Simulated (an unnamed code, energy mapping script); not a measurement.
## CrTe2 monolayer: exchange couplings from total energies

Aim: the exchange couplings of CrTe2 monolayer from the energies of a few collinear orders, and the ordering temperature that they give.

Main program and level: unnamed code; PBE with U = 3.5 eV on Cr d, ortho-atomic projectors; plane waves, U on orthogonalised atomic orbitals unless named otherwise, collinear spin, no spin–orbit coupling.

Most raw output is cut from this account.

## (1) Set-up

The cell holds 3 atoms: 1 Cr and 2 Te. Cell: a = 3.863 Å, b = 3.863 Å, c = 18.073 Å, α = 90.0°, β = 90.0°, γ = 120.0°. It derives from CrTe2. one layer cut from the bulk crystal, unrelaxed, 15 A of vacuum. Vacuum lies along c.

Coordinates:

```cif
data_structure
_symmetry_space_group_name_H-M 'P 1'
_symmetry_Int_Tables_number 1
_cell_length_a 3.8633
_cell_length_b 3.8633
_cell_length_c 18.0734
_cell_angle_alpha 90.000
_cell_angle_beta 90.000
_cell_angle_gamma 120.000
_cell_volume 233.60
loop_
_atom_site_label
_atom_site_type_symbol
_atom_site_fract_x
_atom_site_fract_y
_atom_site_fract_z
_atom_site_occupancy
Cr1 Cr 0.00000 0.00000 0.50000 1
Te2 Te 0.66667 0.33333 0.41497 1
Te3 Te 0.33333 0.66667 0.58503 1
```

The cell comes from a database of computed structures, and need not be the one that the compound takes in experiment.

A Hubbard U penalises fractional filling of the shell. It raises the cost of virtual hops to the neighbours, so couplings that rest on such hops usually weaken.

## (2) Which atoms carry moments

One run in the crystal's own cell, under PBE with U = 3.15 eV on Cr d, ortho-atomic projectors, shows which elements keep a moment. Transition or f elements with 0.3 μB or more enter the spin model; moments induced on other atoms do not.

input.yaml

```yaml
crystal:
  lattice:
    - [3.863259826, 0.0, 0.0]
    - [-1.931629913, 3.345681151, 0.0]
    - [0.0, 0.0, 18.073434]
  atoms:
    - { symbol: Cr, position: [0.0, 0.0, 0.5], spin: 3.0 }
    - { symbol: Te, position: [0.666666667, 0.333333333, 0.414974] }
    - { symbol: Te, position: [0.333333333, 0.666666667, 0.585026] }
magnetization:
  spin_polarized: true
kpoints:
  mp_grid: { grid: [8, 8, 1] }
hamiltonian:
  xc: pbe
  hubbard:
    sites: [{ species: Cr, l: d, u_eff: 3.15 }]
    projectors: ortho-atomic
scf:
  occupations: { method: fermi_dirac, width: 0.05 }
output:
  eigenvalues: true
```

Started as:

```sh
> dft run input.yaml --threads 4 --pin off --max-ram 8192MiB --backend cpu --events-out ev --progress --plain --runs-dir out
```

Wall time 5.2 s (4 threads of Intel Xeon Platinum 8375C at 2.90GHz (Ice Lake), shared host); peak memory 0.69 GiB.

Spin moment in the sphere by atom:

```csv
atom,spin moment in the sphere (μB)
Cr1,3.30
Te2,-0.30
Te3,-0.30
```

The run ends ferromagnetic; Cr carries the moments.

## (3) Seed run in the crystal's own cell

A corrected shell can settle in several orbital fillings. One parallel run, with an occupation width a fifth wider than the orders use, therefore is to supply the occupation matrices. All orders start from them.

input.yaml, the sections that differ from step 2:

```yaml
kpoints:
  mp_grid: { grid: [11, 11, 1] }
hamiltonian:
  xc: pbe
  hubbard:
    sites: [{ species: Cr, l: d, u_eff: 3.5 }]
    projectors: ortho-atomic
scf:
  occupations: { method: fermi_dirac, width: 0.06 }
# crystal, magnetization, output: as in step 2
```

It took 1.8 min on 4 threads; peak memory 1.4 GiB; 6.4 min of CPU time.

This step gave:

```yaml
final_state: ferromagnetic
electrons_in_the_corrected_shells: 4.956 e
largest_moment: 3.355 μB
```

## (4) Parallel start in cell A (6 atoms)

Each cell gets its own parallel run on the same mesh, so that most of the mesh error cancels in the differences.

input.yaml

```yaml
crystal:
  lattice:
    - [3.863259826, 0.0, 0.0]
    - [-3.863259826, 6.691362302, 0.0]
    - [0.0, 0.0, 18.073434]
  atoms:
    - { symbol: Cr, position: [0.0, 0.0, 0.5], spin: 3.0 }
    - { symbol: Cr, position: [0.0, 0.5, 0.5], spin: 3.0 }
    - { symbol: Te, position: [0.666666667, 0.166666666, 0.414974] }
    - { symbol: Te, position: [0.666666667, 0.666666667, 0.414974] }
    - { symbol: Te, position: [0.333333333, 0.333333334, 0.585026] }
    - { symbol: Te, position: [0.333333333, 0.833333333, 0.585026] }
magnetization:
  spin_polarized: true
kpoints:
  mp_grid: { grid: [12, 6, 1] }
hamiltonian:
  xc: pbe
  hubbard:
    sites:
      - { species: Cr, l: d, u_eff: 3.5 }
      - { site: 0, l: d, u_eff: 3.5, starting_ns: [{ spin: up, occupation_matrix: cr1_major }, { spin: down, occupation_matrix: cr1_minor }] }
      - { site: 1, l: d, u_eff: 3.5, starting_ns: [{ spin: up, occupation_matrix: cr1_major }, { spin: down, occupation_matrix: cr1_minor }] }
    projectors: ortho-atomic
    occupation_matrices:
      cr1_major:
        matrix:
          - [0.983, 0.0, 0.0, 0.0, 0.0]
          - [0.0, 0.783, 0.0, 0.0, -0.133]
          - [0.0, 0.0, 0.783, -0.133, 0.0]
          - [0.0, 0.0, -0.133, 0.884, 0.0]
          - [0.0, -0.133, 0.0, 0.0, 0.884]
      cr1_minor:
        matrix:
          - [0.05, 0.0, 0.0, 0.0, 0.0]
          - [0.0, 0.177, 0.0, 0.0, 0.091]
          - [0.0, 0.0, 0.177, 0.091, 0.0]
          - [0.0, 0.0, 0.091, 0.116, 0.0]
          - [0.0, 0.091, 0.0, 0.0, 0.116]
scf:
  occupations: { method: fermi_dirac, width: 0.05 }
output:
  eigenvalues: true
  write_density: true
  write_potential: true
  elf: true
  volumetric_format: npy
```

Wall time 47 s (4 threads); peak memory 2.2 GiB; 2.8 min of CPU time.

Spin moment in the sphere by atom:

```csv
atom,spin moment in the sphere (μB)
Cr1,3.36
Cr2,3.36
Te3,-0.30
Te4,-0.30
Te5,-0.30
Te6,-0.30
```

The run ends ferromagnetic.

Spin density in the cb plane at fractional x = 0.000, with atoms of Cr within 0.2 Å of it.

Ten even steps from '0' (0.0 e/Å³) to '9' (3.9 e/Å³), each cell a mean:
```
00000000000000000000146200000000000000000000
00000000000000000000011000000000000000000000
00000000000000000000000000000000000000000000
00000000000000000000000000000000000000000000
00000000000000000000000000000000000000000000
00000000000000000000000000000000000000000000
00000000000000000000000000000000000000000000
00000000000000000000023100000000000000000000
00000000000000000000179300000000000000000000
00000000000000000000156200000000000000000000
00000000000000000000011000000000000000000000
00000000000000000000000000000000000000000000
00000000000000000000000000000000000000000000
00000000000000000000000000000000000000000000
00000000000000000000000000000000000000000000
00000000000000000000000000000000000000000000
00000000000000000000023100000000000000000000
00000000000000000000179300000000000000000000
```
Columns run along c (18.1 Å), rows up along b (7.7 Å). Atoms in or near the plane, at fractional coordinates: Cr at (0.50, 0.00), Cr at (0.50, 0.50).

ELF in the cb plane at fractional x = 0.000, with atoms of Cr within 0.2 Å of it. It is the smooth field of the valence electrons, not physical close to the nuclei.

Ten even steps from '0' (0.00) to '9' (0.91), each cell a mean:
```
00000000000000000121489621110000000000000000
00000000000000012343234224431000000000000000
00000000000000245666421356665310000000000000
00000000000002467666532466677531000000000000
00000000000002577666532466677631000000000000
00000000000001357666532466676420000000000000
00000000000000124555222245543200000000000000
00000000000000001232267422211000000000000000
00000000000000000111599721100000000000000000
00000000000000000121489621110000000000000000
00000000000000012343234224431000000000000000
00000000000000245666421356665310000000000000
00000000000002467666532466677531000000000000
00000000000002577666532466677631000000000000
00000000000001356666532466676420000000000000
00000000000000124555322245543200000000000000
00000000000000001232267422211000000000000000
00000000000000000111599721100000000000000000
```
Columns run along c (18.1 Å), rows up along b (7.7 Å). Atoms in or near the plane, at fractional coordinates: Cr at (0.50, 0.00), Cr at (0.50, 0.50).

## (5) Run 2 (compensated +−; cell A, 6 atoms)

This order reverses 4 of the 6 neighbours at 3.86 Å, 4 of the 6 neighbours at 6.69 Å and 0 of the 6 neighbours at 7.73 Å, counted for an average magnetic atom.

input.yaml: that of step 4 with these lines changed.

```diff
@@ -7,3 +7,3 @@
     - { symbol: Cr, position: [0.0, 0.0, 0.5], spin: 3.0 }
-    - { symbol: Cr, position: [0.0, 0.5, 0.5], spin: 3.0 }
+    - { symbol: Cr, position: [0.0, 0.5, 0.5], spin: -3.0 }
     - { symbol: Te, position: [0.666666667, 0.166666666, 0.414974] }
@@ -22,3 +22,3 @@
       - { site: 0, l: d, u_eff: 3.5, starting_ns: [{ spin: up, occupation_matrix: cr1_major }, { spin: down, occupation_matrix: cr1_minor }] }
-      - { site: 1, l: d, u_eff: 3.5, starting_ns: [{ spin: up, occupation_matrix: cr1_major }, { spin: down, occupation_matrix: cr1_minor }] }
+      - { site: 1, l: d, u_eff: 3.5, starting_ns: [{ spin: up, occupation_matrix: cr1_minor }, { spin: down, occupation_matrix: cr1_major }] }
     projectors: ortho-atomic
```

It took 25 s on 4 threads; peak memory 2.2 GiB.

Spin moment in the sphere by atom:

```csv
atom,spin moment in the sphere (μB)
Cr1,3.27
Cr2,-3.27
Te3,-0.06
Te4,0.06
Te5,0.06
Te6,-0.06
```

The run ends antiferromagnetic, 119.94 meV a magnetic atom above the parallel order of its cell (energies taken at zero occupation width, not the printed F).

Spin density in the cb plane at fractional x = 0.000, with atoms of Cr within 0.2 Å of it.

Values in e/Å³, 10 rows by 16 columns, each cell a mean:
```
 0.0  0.0  0.0  0.0  0.0  0.0  0.0  0.6  0.9  0.0  0.0  0.0  0.0  0.0  0.0  0.0
 0.0  0.0  0.0  0.0  0.0  0.0  0.0  0.0  0.1  0.0  0.0  0.0  0.0  0.0  0.0  0.0
 0.0  0.0  0.0  0.0  0.0  0.0  0.0  0.0  0.0  0.0  0.0  0.0  0.0  0.0  0.0  0.0
 0.0  0.0  0.0  0.0  0.0  0.0  0.0 -0.1 -0.1  0.0  0.0  0.0  0.0  0.0  0.0  0.0
 0.0  0.0  0.0  0.0  0.0  0.0  0.0 -0.9 -1.5  0.0  0.0  0.0  0.0  0.0  0.0  0.0
 0.0  0.0  0.0  0.0  0.0  0.0  0.0 -0.6 -0.9  0.0  0.0  0.0  0.0  0.0  0.0  0.0
 0.0  0.0  0.0  0.0  0.0  0.0  0.0  0.0 -0.1  0.0  0.0  0.0  0.0  0.0  0.0  0.0
 0.0  0.0  0.0  0.0  0.0  0.0  0.0  0.0  0.0  0.0  0.0  0.0  0.0  0.0  0.0  0.0
 0.0  0.0  0.0  0.0  0.0  0.0  0.0  0.1  0.1  0.0  0.0  0.0  0.0  0.0  0.0  0.0
 0.0  0.0  0.0  0.0  0.0  0.0  0.0  1.0  1.5  0.0  0.0  0.0  0.0  0.0  0.0  0.0
```
Columns run along c (18.1 Å), rows up along b (7.7 Å). Atoms in or near the plane, at fractional coordinates: Cr at (0.50, 0.00), Cr at (0.50, 0.50).

ELF in the cb plane at fractional x = 0.000, with atoms of Cr within 0.2 Å of it. It is the smooth field of the valence electrons, not physical close to the nuclei.

Values, 10 rows by 16 columns, each cell a mean:
```
0.00 0.00 0.00 0.00 0.00 0.05 0.22 0.38 0.46 0.23 0.08 0.01 0.00 0.00 0.00 0.00
0.00 0.00 0.00 0.00 0.04 0.37 0.58 0.39 0.32 0.59 0.44 0.07 0.00 0.00 0.00 0.00
0.00 0.00 0.00 0.00 0.09 0.55 0.60 0.46 0.41 0.58 0.61 0.15 0.01 0.00 0.00 0.00
0.00 0.00 0.00 0.00 0.03 0.26 0.52 0.34 0.29 0.52 0.33 0.05 0.00 0.00 0.00 0.00
0.00 0.00 0.00 0.00 0.00 0.03 0.16 0.45 0.57 0.17 0.05 0.00 0.00 0.00 0.00 0.00
0.00 0.00 0.00 0.00 0.00 0.06 0.22 0.38 0.47 0.24 0.08 0.01 0.00 0.00 0.00 0.00
0.00 0.00 0.00 0.00 0.04 0.36 0.58 0.39 0.32 0.58 0.44 0.07 0.00 0.00 0.00 0.00
0.00 0.00 0.00 0.00 0.09 0.55 0.60 0.46 0.41 0.58 0.61 0.15 0.01 0.00 0.00 0.00
0.00 0.00 0.00 0.00 0.03 0.27 0.52 0.34 0.28 0.53 0.33 0.05 0.00 0.00 0.00 0.00
0.00 0.00 0.00 0.00 0.00 0.03 0.16 0.46 0.58 0.17 0.04 0.00 0.00 0.00 0.00 0.00
```
Columns run along c (18.1 Å), rows up along b (7.7 Å). Atoms in or near the plane, at fractional coordinates: Cr at (0.50, 0.00), Cr at (0.50, 0.50).

## (6) Run 3 (parallel; cell B, 9 atoms)

A new cell needs its own zero of energy.

input.yaml

```yaml
crystal:
  lattice:
    - [0.0, 6.691362302, 0.0]
    - [-5.794889739, 10.037043453, 0.0]
    - [0.0, 0.0, 18.073434]
  atoms:
    - { symbol: Cr, position: [0.0, 0.0, 0.5], spin: 3.0 }
    - { symbol: Cr, position: [0.0, 0.333333333, 0.5], spin: 3.0 }
    - { symbol: Cr, position: [0.0, 0.666666667, 0.5], spin: 3.0 }
    - { symbol: Te, position: [0.666666667, 0.666666666, 0.414974] }
    - { symbol: Te, position: [0.666666667, 0.0, 0.414974] }
    - { symbol: Te, position: [0.666666667, 0.333333333, 0.414974] }
    - { symbol: Te, position: [0.333333333, 0.0, 0.585026] }
    - { symbol: Te, position: [0.333333333, 0.333333334, 0.585026] }
    - { symbol: Te, position: [0.333333333, 0.666666667, 0.585026] }
magnetization:
  spin_polarized: true
kpoints:
  mp_grid: { grid: [11, 11, 1] }
hamiltonian:
  xc: pbe
  hubbard:
    sites:
      - { species: Cr, l: d, u_eff: 3.5 }
      - { site: 0, l: d, u_eff: 3.5, starting_ns: [{ spin: up, occupation_matrix: cr1_major }, { spin: down, occupation_matrix: cr1_minor }] }
      - { site: 1, l: d, u_eff: 3.5, starting_ns: [{ spin: up, occupation_matrix: cr1_major }, { spin: down, occupation_matrix: cr1_minor }] }
      - { site: 2, l: d, u_eff: 3.5, starting_ns: [{ spin: up, occupation_matrix: cr1_major }, { spin: down, occupation_matrix: cr1_minor }] }
    projectors: ortho-atomic
    occupation_matrices:
      cr1_major:
        matrix:
          - [0.983, 0.0, 0.0, 0.0, 0.0]
          - [0.0, 0.783, 0.0, 0.0, -0.133]
          - [0.0, 0.0, 0.783, -0.133, 0.0]
          - [0.0, 0.0, -0.133, 0.884, 0.0]
          - [0.0, -0.133, 0.0, 0.0, 0.884]
      cr1_minor:
        matrix:
          - [0.05, 0.0, 0.0, 0.0, 0.0]
          - [0.0, 0.177, 0.0, 0.0, 0.091]
          - [0.0, 0.0, 0.177, 0.091, 0.0]
          - [0.0, 0.0, 0.091, 0.116, 0.0]
          - [0.0, 0.091, 0.0, 0.0, 0.116]
scf:
  occupations: { method: fermi_dirac, width: 0.05 }
output:
  eigenvalues: true
```

The job ended after 48 s (4 threads; peak memory 2.9 GiB).

The run ends ferromagnetic. For each magnetic atom its energy differs from the parallel run of the first cell by 0.44 meV, an error that one common reference would have brought in.

## (7) Run 4 (uncompensated ++−; cell B, 9 atoms)

This order reverses 4 of the 6 neighbours at 3.86 Å, 0 of the 6 neighbours at 6.69 Å and 4 of the 6 neighbours at 7.73 Å, counted for an average magnetic atom.

input.yaml: that of step 6 with these lines changed.

```diff
@@ -8,3 +8,3 @@
     - { symbol: Cr, position: [0.0, 0.333333333, 0.5], spin: 3.0 }
-    - { symbol: Cr, position: [0.0, 0.666666667, 0.5], spin: 3.0 }
+    - { symbol: Cr, position: [0.0, 0.666666667, 0.5], spin: -3.0 }
     - { symbol: Te, position: [0.666666667, 0.666666666, 0.414974] }
@@ -26,3 +26,3 @@
       - { site: 1, l: d, u_eff: 3.5, starting_ns: [{ spin: up, occupation_matrix: cr1_major }, { spin: down, occupation_matrix: cr1_minor }] }
-      - { site: 2, l: d, u_eff: 3.5, starting_ns: [{ spin: up, occupation_matrix: cr1_major }, { spin: down, occupation_matrix: cr1_minor }] }
+      - { site: 2, l: d, u_eff: 3.5, starting_ns: [{ spin: up, occupation_matrix: cr1_minor }, { spin: down, occupation_matrix: cr1_major }] }
     projectors: ortho-atomic
```

It took 66 s on 4 threads; peak memory 3 GiB; 3.9 min of CPU time.

The run ends ferrimagnetic, 83.73 meV a magnetic atom above the parallel order of its cell (energies taken at zero occupation width, not the printed F).

## (8) Run 5 (parallel; cell C, 9 atoms)

This run holds the same structure in another cell (a 6.691 → 3.863 Å, γ 30.0 → 120.0°).

input.yaml

```yaml
crystal:
  lattice:
    - [3.863259826, 0.0, 0.0]
    - [-5.794889739, 10.037043453, 0.0]
    - [0.0, 0.0, 18.073434]
  atoms:
    - { symbol: Cr, position: [0.0, 0.0, 0.5], spin: 3.0 }
    - { symbol: Cr, position: [0.0, 0.333333333, 0.5], spin: 3.0 }
    - { symbol: Cr, position: [0.0, 0.666666667, 0.5], spin: 3.0 }
    - { symbol: Te, position: [0.666666667, 0.111111111, 0.414974] }
    - { symbol: Te, position: [0.666666667, 0.444444444, 0.414974] }
    - { symbol: Te, position: [0.666666667, 0.777777778, 0.414974] }
    - { symbol: Te, position: [0.333333333, 0.222222222, 0.585026] }
    - { symbol: Te, position: [0.333333333, 0.555555556, 0.585026] }
    - { symbol: Te, position: [0.333333333, 0.888888889, 0.585026] }
magnetization:
  spin_polarized: true
kpoints:
  mp_grid: { grid: [12, 4, 1] }
hamiltonian:
  xc: pbe
  hubbard:
    sites:
      - { species: Cr, l: d, u_eff: 3.5 }
      - { site: 0, l: d, u_eff: 3.5, starting_ns: [{ spin: up, occupation_matrix: cr1_major }, { spin: down, occupation_matrix: cr1_minor }] }
      - { site: 1, l: d, u_eff: 3.5, starting_ns: [{ spin: up, occupation_matrix: cr1_major }, { spin: down, occupation_matrix: cr1_minor }] }
      - { site: 2, l: d, u_eff: 3.5, starting_ns: [{ spin: up, occupation_matrix: cr1_major }, { spin: down, occupation_matrix: cr1_minor }] }
    projectors: ortho-atomic
    occupation_matrices:
      cr1_major:
        matrix:
          - [0.983, 0.0, 0.0, 0.0, 0.0]
          - [0.0, 0.783, 0.0, 0.0, -0.133]
          - [0.0, 0.0, 0.783, -0.133, 0.0]
          - [0.0, 0.0, -0.133, 0.884, 0.0]
          - [0.0, -0.133, 0.0, 0.0, 0.884]
      cr1_minor:
        matrix:
          - [0.05, 0.0, 0.0, 0.0, 0.0]
          - [0.0, 0.177, 0.0, 0.0, 0.091]
          - [0.0, 0.0, 0.177, 0.091, 0.0]
          - [0.0, 0.0, 0.091, 0.116, 0.0]
          - [0.0, 0.091, 0.0, 0.0, 0.116]
scf:
  occupations: { method: fermi_dirac, width: 0.05 }
output:
  eigenvalues: true
```

Run time: 53 s. Hardware: 4 threads; peak memory 2.9 GiB.

The run ends ferromagnetic. For each magnetic atom its energy differs from the parallel run of the first cell by 0.00 meV, an error that one common reference would have brought in.

## (9) Uncompensated ++− start in cell C (9 atoms)

This order reverses 2.67 of the 6 neighbours at 3.86 Å, 4 of the 6 neighbours at 6.69 Å and 2.67 of the 6 neighbours at 7.73 Å, counted for an average magnetic atom.

input.yaml: that of step 8 with these lines changed.

```diff
@@ -8,3 +8,3 @@
     - { symbol: Cr, position: [0.0, 0.333333333, 0.5], spin: 3.0 }
-    - { symbol: Cr, position: [0.0, 0.666666667, 0.5], spin: 3.0 }
+    - { symbol: Cr, position: [0.0, 0.666666667, 0.5], spin: -3.0 }
     - { symbol: Te, position: [0.666666667, 0.111111111, 0.414974] }
@@ -26,3 +26,3 @@
       - { site: 1, l: d, u_eff: 3.5, starting_ns: [{ spin: up, occupation_matrix: cr1_major }, { spin: down, occupation_matrix: cr1_minor }] }
-      - { site: 2, l: d, u_eff: 3.5, starting_ns: [{ spin: up, occupation_matrix: cr1_major }, { spin: down, occupation_matrix: cr1_minor }] }
+      - { site: 2, l: d, u_eff: 3.5, starting_ns: [{ spin: up, occupation_matrix: cr1_minor }, { spin: down, occupation_matrix: cr1_major }] }
     projectors: ortho-atomic
```

It took 64 s on 4 threads; peak memory 2.9 GiB; 4 min of CPU time.

The run ends ferrimagnetic, 69.69 meV a magnetic atom above the parallel order of its cell (energies taken at zero occupation width, not the printed F).

[end of part 1 of 2]

[Logs and program files are shortened in this print: banners, set-up blocks, solver, clock and traceback lines can be left out without a mark of their own.]

[Logs are printed without paths, hosts, clocks, repeated set-up lines and the standing remarks that a program may print on its own settings, such as how far it seeks lower states.]

[Hosts, paths, dates, database ids (printed as entryN), source tags and the programs' standing remarks are cut or masked in the printed files.]

[Where a cell is said to come from a database of computed structures, the database is the Materials Project.]
